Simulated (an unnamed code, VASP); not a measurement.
# Cross-check of CaNiSn (CaNiSn in the AlB2 type) between VASP and the unnamed code, part 2 of 2

Aim: how closely do two programs agree when they are given the same cell, functional and k mesh? The cell is generated by rule, not measured, and may not be a known phase. The cell is taken from a series of runs on this material, whose earlier steps may have relaxed, scaled, displaced or heated it; both programs get it as it stands.

VASP 6.6.1 and the unnamed code.

So far: Set-up; the unnamed code: relaxation of cell and atoms, PBE; VASP: relaxation of cell and atoms, PBE.

**3. VASP: relaxation of cell and atoms, PBE (continued)**

Level of this step: PBE, no spin polarisation; plane waves and PAW (Ca_sv, Sn_d, Ni); invented cell (VASP).

Numbers of over 12 decimals in the logs are rounded to 6 here.

OUTCAR, selected parts (step 3):

```text
ion  position               nearest neighbor table
   1  0.000  0.000  0.000-   2 3.23   2 3.23   2 3.23   2 3.23   2 3.23   2 3.23
   2  0.333  0.667  0.500-   3 2.58   3 2.58   3 2.58   1 3.23   1 3.23   1 3.23   1 3.23   1 3.23
                             1 3.23
   3  0.667  0.333  0.500-   2 2.58   2 2.58   2 2.58

  LATTYP: Found a hexagonal cell.
 ALAT       =     4.4687960000
 C/A-ratio  =     0.8721731760

 Subroutine GETGRP returns: Found 12 space group operations
 (whereof 12 operations were pure point group operations)

The static configuration has the point symmetry D_3h.

 Found     60 irreducible k-points:

   k-points           NKPTS =     60   k-points in BZ     NKDIM =     60   number of bands    NBANDS=     23

   dimension x,y,z NGX =    36 NGY =   36 NGZ =   32
   dimension x,y,z NGXF=    72 NGYF=   72 NGZF=   64

   ENCUT  =  600.0 eV  44.10 Ry    6.64 a.u.   8.93  8.93  7.78*2*pi/ulx,y,z

   NELECT =      34.0000    total number of electrons

 k-points in reciprocal lattice and weights: Automatic mesh
   0.00000000  0.00000000  0.00000000       0.002
   0.11111111 -0.00000000  0.00000000       0.009
   0.22222222 -0.00000000  0.00000000       0.009
   0.33333333  0.00000000  0.00000000       0.009
   0.44444444 -0.00000000  0.00000000       0.009
   0.11111111  0.11111111  0.00000000       0.009
   0.22222222  0.11111111  0.00000000       0.019
   0.33333333  0.11111111  0.00000000       0.019
   0.44444444  0.11111111  0.00000000       0.009
[...]
0.33333333  0.22222222  0.50000000       0.019
   0.33333333  0.33333333  0.50000000       0.003

 average (electrostatic) potential at core
       1 -43.8173       2-100.6767       3 -84.9571

 E-fermi :   5.7140

 k-point     1 :       0.0000    0.0000    0.0000
  band No.  band energies     occupation
    ...
     11       3.5387      2.00000
     12       3.5387      2.00000
     13       4.2835      2.00000
     14       4.7304      2.00000
     15       4.7305      2.00000
     16       6.4829     -0.00000
     17       6.4829     -0.00000
     18       7.2719     -0.00000
     19       7.4456     -0.00000
     20       8.7041     -0.00000
    ...

 k-point     2 :       0.1111   -0.0000    0.0000
  band No.  band energies     occupation
    ...
     11       3.3529      2.00000
     12       3.5870      2.00000
     13       4.2972      2.00000
     14       4.7053      2.00000
     15       4.7254      2.00000
     16       5.9052     -0.03984
     17       6.3886     -0.00002
     18       7.2505     -0.00000
     19       7.5913     -0.00000
     20       9.2603     -0.00000
    ...

 k-point     3 :       0.2222   -0.0000    0.0000
  band No.  band energies     occupation
    ...
     12       3.7254      2.00000
     13       4.3215      2.00000
     14       4.6338      2.00000
     15       4.7125      2.00000
     16       5.1604      2.00064
     17       6.1219     -0.01406
     18       7.2560     -0.00000
     19       7.5180     -0.00000
     20       9.4170     -0.00000
     21       9.9315      0.00000
    ...

  Total        0.0008175      0.0008175      0.0060064      0.0000000     -0.0000000      0.0000000
  in kB        0.0193972      0.0193972      0.1425122      0.0000000     -0.0000000      0.0000000
  external PRESSURE =       0.0604355 kB  Pullay stress =       0.0000000 kB

  energy-cutoff  :      600.00
  volume of cell :       67.53
      direct lattice vectors                 reciprocal lattice vectors
     4.471854530 -0.000003002 -0.000000000     0.223620957  0.129107408  0.000000000
    -2.235924262  3.872740764  0.000000000     0.000000173  0.258215163  0.000000000
    -0.000000000 -0.000000000  3.899136813     0.000000000 -0.000000000  0.256467020

 POSITION                                       TOTAL-FORCE (eV/Angst)
 -----------------------------------------------------------------------------------
     -0.00000     -0.00000      0.00000        -0.000000      0.000000      0.000000
      0.00000      2.58183      1.94957        -0.000000     -0.000000      0.000000
      2.23593      1.29091      1.94957         0.000000      0.000000     -0.000000
 -----------------------------------------------------------------------------------
    total drift:                                0.000004     -0.000286     -0.000000

  FREE ENERGIE OF THE ION-ELECTRON SYSTEM (eV)
  ---------------------------------------------------
  free  energy   TOTEN  =       -12.4650047176 eV

  energy  without entropy=      -12.4651116010  energy(sigma->0) =      -12.46504035

 reached required accuracy - stopping structural energy minimisation

 total charge
# of ion       s       p       d       tot
------------------------------------------
    1        2.045   5.853   0.249   8.147
    2        1.164   1.273   9.976  12.413
    3        0.457   0.306   8.412   9.174
--------------------------------------------------
tot          3.666   7.432  18.637  29.734

[... 3 further parts left out ...]
```

CONTCAR:

```
CaNiSn
   1.00000000000000
     4.4718545295358370   -0.0000030017356172   -0.0000000000000000
    -2.2359242624395770    3.8727407644042180    0.0000000000000000
    -0.0000000000000000   -0.0000000000000000    3.8991368128103479
  Ca              Sn              Ni
     1     1     1
Direct
     0.0000000000000000    0.0000000000000000    0.0000000000000000
     0.3333334195000006    0.6666668388999994    0.5000000000000000
     0.6666667097000030    0.3333334195000006    0.5000000000000000
```

This run has no spin polarisation, so a moment on Ni, if there is one, isn't seen.

**4. Differences**

Known differences besides the potentials themselves: the data sets hold 42 valence electrons in the unnamed code (on its PAW soft_1 files) and 34 in VASP; the cutoff is 420 eV in the unnamed code and 600 eV in VASP; the unnamed code adds a Pulay correction to the stress that steers its cell, VASP none. Total energies have different zeros and are not compared.

The two programs side by side:

```csv
quantity,unnamed code,VASP,difference
volume (Å³),67.39,67.53,-0.20 %
"edge a after relaxation, in the typed setting (Å)",4.468,4.472,-0.08 %
"edge c after relaxation, in the typed setting (Å)",3.897,3.899,-0.05 %
```

**5. Outcome**

| Item | Value |
| --- | --- |
| difference in volume (relaxation of cell and atoms, PBE) | -0.20 % |

**Reading.** The difference in volume is -0.20 % (relaxation of cell and atoms, PBE), within the 1.2 % picked in this series as the mark of a large difference, as far as the stopping tolerances let one tell. The data sets hold unlike numbers of valence electrons (42 in the unnamed code and 34 in VASP), so part of the differences may come from the potentials. How closely two codes agree says nothing of how well the functional describes the real material.

[Lines on the potential files, build, host, timing and source positions are cut from VASP's logs without a mark.]

[Logs are printed without paths, hosts, clocks, repeated set-up lines and the standing remarks that a program may print on its own settings, such as how far it seeks lower states.]

[Hosts, paths, dates, database ids (printed as entryN), source tags and the programs' standing remarks are cut or masked in the printed files.]

[VASP runs that did not converge can be left out without a line of their own.]
